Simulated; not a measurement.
# Stack of 1T-SbTeCl under Sb2Se3 quintuple layer, shifted by two thirds of the diagonal in a perpendicular field, part 3 of 4

Wanted: the out-of-plane response of the stack of 1T-SbTeCl under Sb2Se3 quintuple layer, shifted by two thirds of the diagonal. A positive field points along +c.

Plane-wave DFT, r2SCAN-D4, built-in PAW (the session's first sound run).

So far. Step 8 (Single point, field -0.25 V/Å): The dipole is -0.183 e·Å, -0.281 e·Å from its value without field, and the gap 0.430 eV.

### Step 9. Response, atoms held

This step: plane-wave DFT, r2SCAN-D4, built-in PAW; response to a field along the normal, atoms held.

The dipoles give the slope, and the difference of two potentials shows where the field is screened.

Numbers from this step:

- equivalent conductor thickness p/(ε₀AE): 14.15 Å
- distance between the outer atoms: 13.46 Å

Table of dipole of the cell by applied field:

| applied field (V/Å) | dipole of the cell (e·Å) |
| --- | --- |
| -0.250 | -0.183 |
| -0.030 | 0.0643 |
| 0.000 | 0.0979 |
| 0.030 | 0.132 |
| 0.150 | 0.266 |
| 0.250 | 0.377 |

Local field over the applied field, running mean. From the potentials at -0.03 and 0.03 V/Å; running mean over 2.5 Å. The local field over applied field by z:

z (Å), local field over applied field and a bar:
```
        5      0.999 ##############################
        6      0.988 ##############################
        7      0.893 ###########################
        8      0.615 ##################
        9      0.288 ########
       10      0.096 ##
       11      0.028 
       12      0.039 #
       13      0.180 #####
       14      0.296 #########
       15      0.234 #######
       16      0.071 ##
       17      0.017 
       18      0.023 
       19      0.029 
       20      0.029 
       21      0.019 
       22      0.076 ##
       23      0.332 ##########
       24      0.682 ####################
       25      0.926 ############################
       26      0.991 ##############################
       27      0.999 ##############################
```

Electrons, planar mean, per unit field. Induced electron density against z:

| z (Å) | induced electron density (e/Å³ per V/Å) |
| --- | --- |
| 5 | 2.9e-6 |
| 6 | 4.3e-5 |
| 7 | 5.4e-4 |
| 8 | 0.00306 |
| 9 | 0.00136 |
| 10 | 6.3e-5 |
| 11 | 6.7e-4 |
| 12 | -2.6e-4 |
| 13 | -0.00131 |
| 14 | -6.3e-4 |
| 15 | 0.00187 |
| 16 | 6.0e-4 |
| 17 | -4.8e-4 |
| 18 | 1.4e-5 |
| 19 | 5.2e-5 |
| 20 | -8.7e-5 |
| 21 | 5.7e-4 |
| 22 | -9.0e-4 |
| 23 | -0.00220 |
| 24 | -0.00222 |
| 25 | -3.6e-4 |
| 26 | -3.8e-5 |
| 27 | -3.5e-6 |

The smaller of the gaps on the path and on the k-mesh, counted as 0 under 0.03 eV. The gap by applied field:

| applied field (V/Å) | gap (eV) |
| --- | --- |
| -0.250 | 0.43 |
| -0.030 | 0.527 |
| 0.000 | 0.539 |
| 0.030 | 0.552 |
| 0.150 | 0.597 |
| 0.250 | 0.630 |

By hand: between -0.03 and 0.03 V/Å the dipole changes by 0.06723 e·Å, a slope of 1.120 e·Å²/V. A perfect conductor of thickness t has p = ε₀AEt, so t = 180.95 × 1.120 / 14.331 = 14.15 Å (e/ε₀ = 180.95 V·Å, A in Å²).

The induced dipole is that of a conductor 14.15 Å thick.

### Step 10. Same geometry, cutoff 420 eV, functional LDA

This step: plane-wave DFT, LDA, built-in PAW.

The geometry is kept and the functional is LDA; other changes against the main runs: SCF threshold 1.0e-10 → 1.0e-09 eV, cutoff 500 → 420, k-mesh 12×12×1 → 6×6×1 and no dispersion term, which doesn't act on the electrons.

Input file input.yaml:

```yaml
crystal:
  lattice:
    - [4.0678699016, 0.0, 0.0]
    - [-2.0339349508, 3.5228786741, 0.0]
    - [0.0, 0.0, 31.4605635149]
  atoms:
    - { symbol: Cl, position: [0.6666666667, 0.3333333333, 0.2860724346] }
    - { symbol: Sb, position: [0.0, 0.0, 0.3383344785] }
    - { symbol: Te, position: [0.3333333333, 0.6666666667, 0.3945446958] }
    - { symbol: Se, position: [0.0, 0.0, 0.4983914583] }
    - { symbol: Sb, position: [0.3333333333, 0.6666666667, 0.5469189616] }
    - { symbol: Se, position: [0.6666666667, 0.3333333333, 0.6061793576] }
    - { symbol: Sb, position: [0.0, 0.0, 0.6655989018] }
    - { symbol: Se, position: [0.3333333333, 0.6666666667, 0.7139275654] }
kpoints:
  mp_grid: { grid: [6, 6, 1] }
hamiltonian:
  xc: lda
scf:
  occupations: { method: fermi_dirac, width: 0.02585 }
  convergence: { dr2_threshold: 1.0e-09 }
efield:
  axis: 3
  dipole_correction: true
  ramp_position: 0.965
  ramp_width: 0.0757
  amplitude: 0.1
output:
  write_potential: true
  write_density: true
  volumetric_format: npy
```

Launch:

```
> dft run input.yaml --threads 8 --pin off --max-ram 12288MiB --backend cpu --events-out ev --progress --plain --runs-dir out
```

Numbers of over 12 decimals in the logs are rounded to 6 here.

What it wrote:

```text
[...]
Crystal: 8 atoms, lattice volume = 450.849 Å³
Basis set: ecut = 420 eV, 8793 PW (Γ)
Bands: 70, of which v1, the nominal top of the filled ones, is band 58 counted from 1 (57 counted from 0)
Symmetry: 6 space group operations
[...]
k-points: 7 of 36 (time reversal used)
[...]
SCF iter  14: F=-43030.738367 eV  HF=-43030.738367 eV  |F-HF|=8.51e-10  |Δ(HF+E_count)|=  9.09e-10  Δρ=1.98e-7  dr2=9.26e-10  ethr=1.00e-12  p=0.200 e·Å  D=8.03e-2 V/Å  ΔV_dip=-2.53 eV  dr2_dipole=5.20e-11  V_vac-E_F(+/−)=6.13/5.81 eV  ⟨swp⟩=14.0  Hψ=1662  notcnv=0
SCF 1 converged in 14 iterations: F = -43030.738367 eV  dr2 = 9.26e-10
[...]
SCF converged after 14 iterations
Free energy (F): -43030.738367 eV
[...]
Internal energy: -43030.738350 eV  (E = F + TS)
E sigma→0 (E₀):  -43030.738359 eV
Entropy (-TS):   -0.000018 eV (-0.002 meV/atom)
Fermi energy:    0.863062 eV
Dipole field:    D = 0.080317 V/Å  (p = 0.200114 e·Å, saw-weighted, corrected)
Work function:   not extracted (applied field tilts the vacuum); planar V_es + V_field profile in the machine report
[...]
--- Band table (eV; the first three rows and the last of 7) ---
  k-point 0: bands = [... 54 lower, -0.0437, 0.2221, 0.2221, 0.6084, 1.0527, 2.1140, 2.1140, 2.3052, ... 8 higher]
  k-point 1: bands = [... 54 lower, -0.0577, 0.0729, 0.3882, 0.6241, 1.7564, 2.5044, 2.5186, 2.6782, ... 8 higher]
  k-point 2: bands = [... 54 lower, -0.5907, -0.4298, -0.1065, 0.3940, 1.8036, 2.7508, 2.8576, 3.2228, ... 8 higher]
  k-point 6: bands = [... 54 lower, -0.9616, -0.1121, 0.1717, 0.2969, 2.4369, 3.1775, 3.2775, 3.3225, ... 8 higher]
```

It took 7.2 s on 8 threads of Intel Xeon Platinum 8259CL at 2.50GHz (Skylake/Cascade Lake), shared host; peak memory 1.3 GiB.

Numbers from this step:

| Item | Value |
| --- | --- |
| dipole along the normal | 0.2001 e·Å |

The dipole is 0.200 e·Å.

### Step 11. Same geometry, cutoff 420 eV, functional LDA (run 2)

The same run in the opposite field.

input.yaml: that of step 10 with these lines changed.

```diff
@@ -26,3 +26,3 @@
   ramp_width: 0.0757
-  amplitude: 0.1
+  amplitude: -0.1
 output:
```

What it wrote:

```text
[...]
Crystal: 8 atoms, lattice volume = 450.849 Å³
Basis set: ecut = 420 eV, 8793 PW (Γ)
Bands: 70, of which v1, the nominal top of the filled ones, is band 58 counted from 1 (57 counted from 0)
Symmetry: 6 space group operations
[...]
k-points: 7 of 36 (time reversal used)
[...]
k-point 0: bands = [... 54 lower, -0.1132, 0.2817, 0.2817, 0.5956, 1.0034, 2.0427, 2.0427, 2.3645, ... 8 higher]
  k-point 1: bands = [... 54 lower, 0.0031, 0.0036, 0.3752, 0.6296, 1.6877, 2.4330, 2.4972, 2.6800, ... 8 higher]
  k-point 2: bands = [... 54 lower, -0.6511, -0.3745, -0.0553, 0.3346, 1.7353, 2.7870, 2.7951, 3.1646, ... 8 higher]
  k-point 6: bands = [... 54 lower, -0.9067, -0.1254, 0.1069, 0.3064, 2.3795, 3.2141, 3.2196, 3.2536, ... 8 higher]
[key lines of the parts left out:]
SCF converged after 14 iterations
Free energy (F): -43030.721235 eV
Fermi energy:    0.841232 eV
Dipole field:    D = -0.011628 V/Å  (p = -0.028972 e·Å, saw-weighted, corrected)
```

Run time: 6.8 s. Hardware: 8 threads; peak memory 1.3 GiB.

The dipole is -0.0290 e·Å.

### Step 12. Response at this level

This step: plane-wave DFT, LDA, built-in PAW; response to a field along the normal, atoms held.

The two signs of the field give the slope at this level.

Numbers from this step:

| Quantity | Value |
| --- | --- |
| equivalent conductor thickness p/(ε₀AE) | 14.46 Å |

The induced dipole is that of a conductor 14.46 Å thick.

### Step 13. Same geometry, cutoff 420 eV, functional PBE

This step: plane-wave DFT, PBE, built-in PAW.

The geometry is kept and the functional is PBE; other changes against the main runs: SCF threshold 1.0e-10 → 1.0e-09 eV, cutoff 500 → 420, k-mesh 12×12×1 → 6×6×1 and no dispersion term, which doesn't act on the electrons.

input.yaml: that of step 11 with these lines changed.

```diff
@@ -17,3 +17,3 @@
 hamiltonian:
-  xc: lda
+  xc: pbe
 scf:
@@ -26,3 +26,3 @@
   ramp_width: 0.0757
-  amplitude: -0.1
+  amplitude: 0.1
 output:
```

What it wrote:

```text
[...]
Crystal: 8 atoms, lattice volume = 450.849 Å³
Basis set: ecut = 420 eV, 8793 PW (Γ)
Bands: 70, of which v1, the nominal top of the filled ones, is band 58 counted from 1 (57 counted from 0)
Symmetry: 6 space group operations
[...]
k-points: 7 of 36 (time reversal used)
[...]
k-point 0: bands = [... 54 lower, 0.2754, 0.4863, 0.4863, 0.9274, 1.4106, 2.4104, 2.4104, 2.6936, ... 8 higher]
  k-point 1: bands = [... 54 lower, 0.1997, 0.3556, 0.6813, 0.9124, 2.1000, 2.7999, 2.8652, 3.0127, ... 8 higher]
  k-point 2: bands = [... 54 lower, -0.3658, -0.1831, 0.2044, 0.6933, 2.1442, 3.1027, 3.1523, 3.5407, ... 8 higher]
  k-point 6: bands = [... 54 lower, -0.7054, 0.1797, 0.4363, 0.5745, 2.7665, 3.5098, 3.6040, 3.6421, ... 8 higher]
[key lines of the parts left out:]
SCF converged after 14 iterations
Free energy (F): -43922.791239 eV
Fermi energy:    1.188385 eV
Dipole field:    D = 0.081594 V/Å  (p = 0.203295 e·Å, saw-weighted, corrected)
```

It took 7 s on 8 threads; peak memory 1.4 GiB.

The dipole is 0.203 e·Å.

### Step 14. Same geometry, cutoff 420 eV, functional PBE (run 2)

The same run in the opposite field.

input.yaml: that of step 13 with these lines changed.

```diff
@@ -26,3 +26,3 @@
   ramp_width: 0.0757
-  amplitude: 0.1
+  amplitude: -0.1
 output:
```

What it wrote:

```text
[...]
Crystal: 8 atoms, lattice volume = 450.849 Å³
Basis set: ecut = 420 eV, 8793 PW (Γ)
Bands: 70, of which v1, the nominal top of the filled ones, is band 58 counted from 1 (57 counted from 0)
Symmetry: 6 space group operations
[...]
k-points: 7 of 36 (time reversal used)
[...]
k-point 0: bands = [... 54 lower, 0.2071, 0.5511, 0.5511, 0.9183, 1.3534, 2.3339, 2.3339, 2.7590, ... 8 higher]
  k-point 1: bands = [... 54 lower, 0.2663, 0.2801, 0.6590, 0.9279, 2.0258, 2.7234, 2.8270, 3.0297, ... 8 higher]
  k-point 2: bands = [... 54 lower, -0.4340, -0.1199, 0.2596, 0.6302, 2.0705, 3.0766, 3.1495, 3.4800, ... 8 higher]
  k-point 6: bands = [... 54 lower, -0.6456, 0.1592, 0.3667, 0.5914, 2.7040, 3.5352, 3.5567, 3.5676, ... 8 higher]
[key lines of the parts left out:]
SCF converged after 14 iterations
Free energy (F): -43922.773352 eV
Fermi energy:    1.166138 eV
Dipole field:    D = -0.009900 V/Å  (p = -0.024667 e·Å, saw-weighted, corrected)
```

It took 7.2 s on 8 threads; peak memory 1.3 GiB; 51 s of CPU time.

The dipole is -0.0247 e·Å.

### Step 15. Response at this level

This step: plane-wave DFT, PBE, built-in PAW; response to a field along the normal, atoms held.

The induced dipole is that of a conductor 14.39 Å thick.

### Step 16. Same geometry, cutoff 500 eV, functional r2SCAN

This step: plane-wave DFT, r2SCAN, built-in PAW.

The geometry is kept and the functional is r2SCAN; other changes against the main runs: SCF threshold 1.0e-10 → 1.0e-09 eV, k-mesh 12×12×1 → 6×6×1 and no dispersion term, which doesn't act on the electrons.

input.yaml: that of step 14 with these lines changed.

```diff
@@ -17,3 +17,3 @@
 hamiltonian:
-  xc: pbe
+  xc: r2scan
 scf:
@@ -26,3 +26,3 @@
   ramp_width: 0.0757
-  amplitude: -0.1
+  amplitude: 0.1
 output:
```

What it wrote:

```text
[...]
Crystal: 8 atoms, lattice volume = 450.849 Å³
Basis set: ecut = 500 eV, 11545 PW (Γ), exchange–correlation on 120×120×960 points (64 copies of the dense FFT grid, shifted against one another)
Bands: 70, of which v1, the nominal top of the filled ones, is band 58 counted from 1 (57 counted from 0)
Symmetry: 6 space group operations
[...]
k-point 0: bands = [... 54 lower, 0.1451, 0.2179, 0.2179, 0.8091, 1.4273, 2.2900, 2.2900, 2.8217, ... 8 higher]
  k-point 1: bands = [... 54 lower, -0.0804, 0.1481, 0.5001, 0.7419, 2.0946, 2.6907, 2.8630, 3.0231, ... 8 higher]
  k-point 2: bands = [... 54 lower, -0.7227, -0.4847, 0.0372, 0.5326, 2.1464, 3.0644, 3.1589, 3.5388, ... 8 higher]
  k-point 6: bands = [... 54 lower, -1.0097, -0.0249, 0.1956, 0.3756, 2.7594, 3.5407, 3.6089, 3.6420, ... 8 higher]
[key lines of the parts left out:]
SCF converged after 15 iterations
Free energy (F): -44012.869921 eV
Fermi energy:    1.123123 eV
Dipole field:    D = 0.083881 V/Å  (p = 0.208995 e·Å, saw-weighted, corrected)
```

Wall time 18 s (8 threads); peak memory 2.2 GiB; 2.2 min of CPU time.

The dipole is 0.209 e·Å.

### Step 17. Same geometry, cutoff 500 eV, functional r2SCAN (run 2)

The same run in the opposite field.

input.yaml: that of step 16 with these lines changed.

```diff
@@ -26,3 +26,3 @@
   ramp_width: 0.0757
-  amplitude: 0.1
+  amplitude: -0.1
 output:
```

What it wrote:

```text
[...]
Crystal: 8 atoms, lattice volume = 450.849 Å³
Basis set: ecut = 500 eV, 11545 PW (Γ), exchange–correlation on 120×120×960 points (64 copies of the dense FFT grid, shifted against one another)
Bands: 70, of which v1, the nominal top of the filled ones, is band 58 counted from 1 (57 counted from 0)
Symmetry: 6 space group operations
[...]
k-point 0: bands = [... 54 lower, 0.0805, 0.2968, 0.2968, 0.8084, 1.3534, 2.2024, 2.2024, 2.9021, ... 8 higher]
  k-point 1: bands = [... 54 lower, 0.0006, 0.0609, 0.4610, 0.7794, 2.0095, 2.6031, 2.7982, 3.0657, ... 8 higher]
  k-point 2: bands = [... 54 lower, -0.7959, -0.4044, 0.1036, 0.4625, 2.0620, 2.9777, 3.2073, 3.4790, ... 8 higher]
  k-point 6: bands = [... 54 lower, -0.9373, -0.0635, 0.1165, 0.4149, 2.6883, 3.5286, 3.5571, 3.5976, ... 8 higher]
[key lines of the parts left out:]
SCF converged after 16 iterations
Free energy (F): -44012.850592 eV
Fermi energy:    1.095407 eV
Dipole field:    D = -0.006381 V/Å  (p = -0.015899 e·Å, saw-weighted, corrected)
```

The job ended after 18 s (8 threads; peak memory 2.2 GiB).

The dipole is -0.0159 e·Å.

### Step 18. Response at this level

This step: plane-wave DFT, r2SCAN, built-in PAW; response to a field along the normal, atoms held.

The induced dipole is that of a conductor 14.20 Å thick.

### Step 19. Same geometry, cutoff 420 eV, functional HSE06

This step: plane-wave DFT, HSE06, built-in PAW.

The geometry is kept and the functional is HSE06; other changes against the main runs: SCF threshold 1.0e-10 → 1.0e-09 eV, cutoff 500 → 420, k-mesh 12×12×1 → 6×6×1 and no dispersion term, which doesn't act on the electrons.

input.yaml: that of step 17 with these lines changed.

```diff
@@ -17,3 +17,3 @@
 hamiltonian:
-  xc: r2scan
+  xc: hse06
 scf:
@@ -26,3 +26,3 @@
   ramp_width: 0.0757
-  amplitude: -0.1
+  amplitude: 0.1
 output:
```

What it wrote:

```text
[...]
Crystal: 8 atoms, lattice volume = 450.849 Å³
Basis set: ecut = 420 eV, 8793 PW (Γ)
Bands: 70, of which v1, the nominal top of the filled ones, is band 58 counted from 1 (57 counted from 0)
Symmetry: 6 space group operations
[...]
k-points: 7 of 36 (time reversal used)
[...]
k-point 1: bands = [... 54 lower, -0.3213, -0.0561, 0.2791, 0.5343, 2.1604, 2.8477, 2.9895, 3.1659, ... 1 higher]
  k-point 2: bands = [... 54 lower, -1.0104, -0.7710, -0.2382, 0.3120, 2.2025, 3.2365, 3.2812, 3.7018, ... 1 higher]
  k-point 6: bands = [... 54 lower, -1.3575, -0.3050, -0.0462, 0.1107, 2.8663, 3.7097, 3.7785, 3.8209, ... 1 higher]
  guard bands above this table: 7 of the run's 70 bands. The solve was not asked for them (output.publish_guard_bands: true or output.eigenvalues: true publishes all)
[key lines of the parts left out:]
Free energy (F): -43944.554801 eV
Fermi energy:    1.034555 eV
Dipole field:    D = 0.087090 V/Å  (p = 0.216988 e·Å, saw-weighted, corrected)
```

It took 2.2 min on 8 threads; peak memory 8.3 GiB.

The dipole is 0.217 e·Å.

### Step 20. Same geometry, cutoff 420 eV, functional HSE06 (run 2)

The same run in the opposite field.

input.yaml: that of step 19 with these lines changed.

```diff
@@ -26,3 +26,3 @@
   ramp_width: 0.0757
-  amplitude: 0.1
+  amplitude: -0.1
 output:
```

What it wrote:

```text
[...]
Crystal: 8 atoms, lattice volume = 450.849 Å³
Basis set: ecut = 420 eV, 8793 PW (Γ)
Bands: 70, of which v1, the nominal top of the filled ones, is band 58 counted from 1 (57 counted from 0)
Symmetry: 6 space group operations
[...]
k-points: 7 of 36 (time reversal used)
[...]
--- Band table (eV; the first three rows and the last of 7) ---
  k-point 0: bands = [... 54 lower, -0.1357, 0.0898, 0.0898, 0.6343, 1.3479, 2.3301, 2.3301, 2.9922, ... 1 higher]
  k-point 1: bands = [... 54 lower, -0.2345, -0.1498, 0.2458, 0.5667, 2.0684, 2.7537, 2.9194, 3.2024, ... 1 higher]
  k-point 2: bands = [... 54 lower, -1.0975, -0.6861, -0.1651, 0.2347, 2.1120, 3.1434, 3.3351, 3.6348, ... 1 higher]
  k-point 6: bands = [... 54 lower, -1.2806, -0.3362, -0.1306, 0.1425, 2.7894, 3.6935, 3.7296, 3.7709, ... 1 higher]
[...]
[key lines of the parts left out:]
Free energy (F): -43944.533759 eV
Fermi energy:    0.995872 eV
Dipole field:    D = -0.002698 V/Å  (p = -0.006722 e·Å, saw-weighted, corrected)
```

It took 2.2 min on 8 threads; peak memory 8.3 GiB.

The dipole is -0.00672 e·Å.

### Step 21. The series together

Times are for 8 threads of Intel Xeon Platinum 8259CL at 2.50GHz (Skylake/Cascade Lake), shared host. The runs compared:

| no. | functional | field | dipole along the normal (e·Å) | time | memory (GiB) |
| --- | --- | --- | --- | --- | --- |
| 1 | lda | 0.1 V/Å | 0.2001 | 7.2 s | 1.3 |
| 2 | lda | -0.1 V/Å | -0.02897 | 6.8 s | 1.3 |
| 3 | pbe | 0.1 V/Å | 0.2033 | 7 s | 1.4 |
| 4 | pbe | -0.1 V/Å | -0.02467 | 7.2 s | 1.3 |
| 5 | r2scan | 0.1 V/Å | 0.2090 | 18 s | 2.2 |
| 6 | r2scan | -0.1 V/Å | -0.01590 | 18 s | 2.2 |
| 7 | hse06 | 0.1 V/Å | 0.2170 | 2.2 min | 8.3 |
| 8 | hse06 | -0.1 V/Å | -0.006722 | 2.2 min | 8.3 |

### Step 22. Response at this level

This step: plane-wave DFT, HSE06, built-in PAW; response to a field along the normal, atoms held.

The induced dipole is that of a conductor 14.12 Å thick.

(Part 3 of 4 ends here.)

[Logs are printed without paths, hosts, clocks, repeated set-up lines and the standing remarks that a program may print on its own settings, such as how far it seeks lower states.]

[Hosts, paths, dates, database ids (printed as entryN), source tags and the programs' standing remarks are cut or masked in the printed files.]

[Maps of the electrostatic potential energy from the program leave out the sawtooth potential of an applied field or a dipole correction, so their vacuum need not be flat; planar profiles and work functions include it.]
